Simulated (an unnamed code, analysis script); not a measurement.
# Fixed-spin-moment curve of TaRu, part 2 of 2

Is TaRu magnetic, nearly magnetic or plainly paramagnetic? E(M) and M(B) tell.

unnamed code; PBE, PAW set soft_2.

So far. Step 6 (Total moment fixed at 1.591 μB): The energy is 521 meV from the state without spin, and the largest site carries 0.844 μB.

## 7. Total moment fixed at 2.5 μB

Level of this step: unnamed-code DFT, collinear, total moment fixed by two Fermi levels; PBE, PAW default (unnamed code).

Input file input.yaml:

```yaml
crystal:
  lattice:
    - [3.187, 0.0, 0.0]
    - [0.0, 3.187, 0.0]
    - [0.0, 0.0, 3.187]
  atoms:
    - { symbol: Ta, position: [0.5, 0.5, 0.5] }
    - { symbol: Ru, position: [0.0, 0.0, 0.0], spin: 2.5 }
magnetization:
  spin_polarized: true
  initial_magnetization: 2.5
  spin_locking: { lock_magnetization: hard }
kpoints:
  mp_grid: { grid: [10, 10, 10] }
hamiltonian:
  xc: pbe
scf:
  occupations: { method: fermi_dirac, width: 0.2 }
  max_iter: 120
  convergence: { dr2_threshold: 1.0e-08 }
basis:
  ecutwfc: 420.0
```

Run with:

```sh
dft run input.yaml --threads 1 --pin off --max-ram 2048MiB --backend cpu --events-out ev --progress --plain --runs-dir out
```

Numbers of over 12 decimals in the logs are rounded to 6 here.

The log of the run:

```text
[...]
Crystal: 2 atoms, lattice volume = 32.370 Å³
Basis set: ecut = 420 eV, 619 PW (Γ)
Bands: 21, of which v1, the nominal top of the filled ones, is band 15 counted from 1 (14 counted from 0)
Symmetry: 48 space group operations
[...]
k-points: 56 of 1000
[...]
Starting moments: Σ|m| = 2.5 μB on 1 of 2 sites
[...]
Magnetization: 2.5000 μB (15.7500 up, 13.2500 down)
Absolute magnetization: 2.5000 μB (∫|ρ↑−ρ↓|, with the PAW one-centre terms)
[...]
Per-site moments (μB) at R_I (Å): [(0.659942, 1.138509), (1.298423, 1.138509)]
Free energy (F): -15810.258427 eV
[...]
Internal energy: -15809.913757 eV  (E = F + TS)
E sigma→0 (E₀):  -15810.086092 eV
Entropy (-TS):   -0.344671 eV (-172.335 meV/atom)
Fermi energy:    20.429491 (↑ 21.527877, ↓ 19.331105) eV
[...]
[key lines of the parts left out:]
SCF converged after 12 iterations
```

It took 4.9 s on 1 thread of Intel Xeon Platinum 8375C at 2.90GHz (Ice Lake), shared host; peak memory 0.39 GiB.

The energy is 1398 meV from the state without spin, and the largest site carries 1.30 μB.

The other 7 runs of this kind were made alike; their results stand in the table below.

## 8. No field, tight threshold

A field gives a second route to the same curve. A thousand tesla shift each spin by 58 meV, and the threshold is tightened so that small induced moments are resolved.

Input file input.yaml:

```yaml
crystal:
  lattice:
    - [3.187, 0.0, 0.0]
    - [0.0, 3.187, 0.0]
    - [0.0, 0.0, 3.187]
  atoms:
    - { symbol: Ta, position: [0.5, 0.5, 0.5] }
    - { symbol: Ru, position: [0.0, 0.0, 0.0], spin: 0.3 }
magnetization:
  spin_polarized: true
kpoints:
  mp_grid: { grid: [10, 10, 10] }
hamiltonian:
  xc: pbe
scf:
  occupations: { method: fermi_dirac, width: 0.2 }
  max_iter: 120
  convergence: { dr2_threshold: 1.0e-10 }
basis:
  ecutwfc: 420.0
```

The log of the run:

```text
[...]
Crystal: 2 atoms, lattice volume = 32.370 Å³
Basis set: ecut = 420 eV, 619 PW (Γ)
Bands: 20, of which v1, the nominal top of the filled ones, is band 15 counted from 1 (14 counted from 0)
Symmetry: 48 space group operations
[...]
k-points: 56 of 1000
[...]
Starting moments: Σ|m| = 0.3 μB on 1 of 2 sites
[...]
Magnetization: 0.0000 μB (14.5000 up, 14.5000 down)
Absolute magnetization: 0.0000 μB (∫|ρ↑−ρ↓|, with the PAW one-centre terms)
[...]
Per-site moments (μB) at R_I (Å): [(3.614102709326046e-8, 1.138509), (1.95174284169755e-7, 1.138509)]
Free energy (F): -15811.656409 eV
[...]
Internal energy: -15811.355063 eV  (E = F + TS)
E sigma→0 (E₀):  -15811.505736 eV
Entropy (-TS):   -0.301346 eV (-150.673 meV/atom)
Fermi energy:    21.021618 eV
[...]
[key lines of the parts left out:]
SCF converged after 12 iterations
```

Wall time 4.6 s (1 thread); peak memory 0.39 GiB.

The net moment is 0 μB a cell.

## 9. Field of 1000 T

input.yaml: that of step 8 with these lines changed.

```diff
@@ -10,2 +10,3 @@
   spin_polarized: true
+  magnetic_field: 1000.0
 kpoints:
```

The log of the run:

```text
[...]
Crystal: 2 atoms, lattice volume = 32.370 Å³
Basis set: ecut = 420 eV, 619 PW (Γ)
Bands: 20, of which v1, the nominal top of the filled ones, is band 15 counted from 1 (14 counted from 0)
Symmetry: 48 space group operations
[...]
k-points: 56 of 1000
[...]
Starting moments: Σ|m| = 0.3 μB on 1 of 2 sites
[...]
SCF converged after 12 iterations
Magnetization: 0.2832 μB (14.6416 up, 14.3584 down)
Absolute magnetization: 0.2835 μB (∫|ρ↑−ρ↓|, with the PAW one-centre terms)
[...]
Per-site moments (μB) at R_I (Å): [(0.067023, 1.138509), (0.180940, 1.138509)]
Free energy (F): -15811.664842 eV
[...]
Internal energy: -15811.371752 eV  (E = F + TS)
E sigma→0 (E₀):  -15811.518297 eV
Entropy (-TS):   -0.293089 eV (-146.545 meV/atom)
Fermi energy:    21.011494 eV
[...]
```

It took 4.4 s on 1 thread; peak memory 0.38 GiB.

The net moment is 0.283 μB a cell.

3 more runs differ from these in the same keys alone and are tabled below.

## 10. The curves

Table of energy less the state without spin by total moment:

```tsv
total moment (μB/cell)	energy less the state without spin (meV/cell)
0.00	0
0.23	5.06
0.46	21.5
0.68	53.5
0.91	111
1.14	210
1.36	351
1.59	521
1.82	715
2.04	927
2.27	1155
2.50	1398
```

The field that holds a moment is half the difference of the two Fermi levels over μB.

Field that holds the moment against total moment:

```tsv
total moment (μB/cell)	field that holds the moment (T)
0.227	785
0.455	1765
0.682	3222
0.909	5774
1.136	9253
1.364	11946
1.591	13916
1.818	15455
2.045	16757
2.273	17920
2.500	18976
```

Site moments:

```tsv
total (μB)	Ta no. 1 (μB)	Ru no. 2 (μB)
0.227	0.0533	0.1457
0.455	0.111	0.285
0.682	0.176	0.4098
0.909	0.2487	0.5167
1.136	0.317	0.6176
1.364	0.376	0.7274
1.591	0.4304	0.8438
1.818	0.4846	0.9617
2.045	0.5408	1.077
2.273	0.5995	1.19
2.5	0.6599	1.298
```

The total moment by field:

```tsv
field (T)	total moment (μB/cell)
0	0
100	0.0300
200	0.0599
500	0.148
1000	0.283
```

Three Landau terms miss the curve as a whole or at its small-moment end, and no Stoner analysis is made here.

## 11. What came out

* state of the free run: non-magnetic
* net moment of the free run: 0 μB
* energy of the free run from the state without spin: 0 meV a cell
* lowest of the fixed moments tried: M = 0 μB, 0 meV
* dM/dB between 0 and 100 T: 0.300 μB a cell per 1000 T

From parallel starts in this cell no moment survives, so no ferromagnetic state is found at this level (opposed orders were not tried); a cell moment of 0.5 μB costs 28 meV. E(M) is lowest at M = 0 and costs 1398 meV at 2.5 μB. The two routes can be compared: 1000 T induce 0.283 μB, and the fixed-moment runs need about 1008 T for that moment, by interpolation. The field acts on spins alone. The 16 fixed-moment and field runs took 73 s of wall time, added up. Energies are free energies at a smearing of 0.2 eV, and with partly filled levels differences shift, at times strongly, as the smearing goes to zero.

[Logs and program files are shortened in this print: banners, set-up blocks, solver, clock and traceback lines can be left out without a mark of their own.]

[Logs are printed without paths, hosts, clocks, repeated set-up lines and the standing remarks that a program may print on its own settings, such as how far it seeks lower states.]

[Hosts, paths, dates, database ids (printed as entryN), source tags and the programs' standing remarks are cut or masked in the printed files.]
